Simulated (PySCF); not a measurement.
Gas-phase reaction: 2 SnH2F2 + 6 Cl ⇌ SnF4 + 3 HCl + SnHCl3

Computed with PySCF and rigid-rotor harmonic-oscillator thermochemistry at 1 bar. † marks an energy on the PBE0/def2-TZVP geometry and frequencies; other levels use their own. CCSD(T) freezes the core. Open shells (unrestricted): Cl (multiplicity 2, electronic degeneracy 6); the rest are closed-shell singlets. Spin-orbit splitting is ignored; it lowers the true energy and changes the entropy of Cl. Sn: scalar-relativistic def2 core potential, no spin-orbit coupling. SnH2F2, SnHCl3: computed as isolated molecules; such fragments, hydroxides, amides, oligomers or adducts are transient or little studied in the gas. CCSD(T) isn't extrapolated to the basis-set limit; its ΔH°(298 K) is -1298.6 kJ in def2-SVP and -1406.3 kJ in def2-TZVPP. The harmonic model lacks anharmonicity and excited electronic states, which grow with temperature; levels with a mode under 35 cm⁻¹ are left out. Soft modes under 120 cm⁻¹ make the harmonic entropy rough for SnHCl3.

ΔH° and ΔS° at 298 K: BLYP/def2-TZVP† -1373 kJ, -363 J/K; CCSD(T)/def2-SVP† -1299 kJ, -363 J/K; M06-2X/def2-TZVP† -1479 kJ, -363 J/K; PBE/def2-SVP -1469 kJ, -358 J/K.

**Question.** With the heat capacities included, give log10 K (1 bar) at 1000, 1400, 1600, 1800, 2000 K from BLYP/def2-TZVP†, CCSD(T)/def2-SVP†, M06-2X/def2-TZVP†, PBE/def2-SVP.

**Answer.** 
```
T (K)  BLYP/def2-TZVP†  CCSD(T)/def2-SVP†  M06-2X/def2-TZVP†  PBE/def2-SVP
-----  ---------------  -----------------  -----------------  ------------
1000              52.6               48.7               58.1          57.8
1400              31.9               29.1               35.8          35.7
1600              25.4               23.0               28.9          28.8
1800              20.4               18.2               23.4          23.4
2000              16.3               14.4               19.1          19.1
```
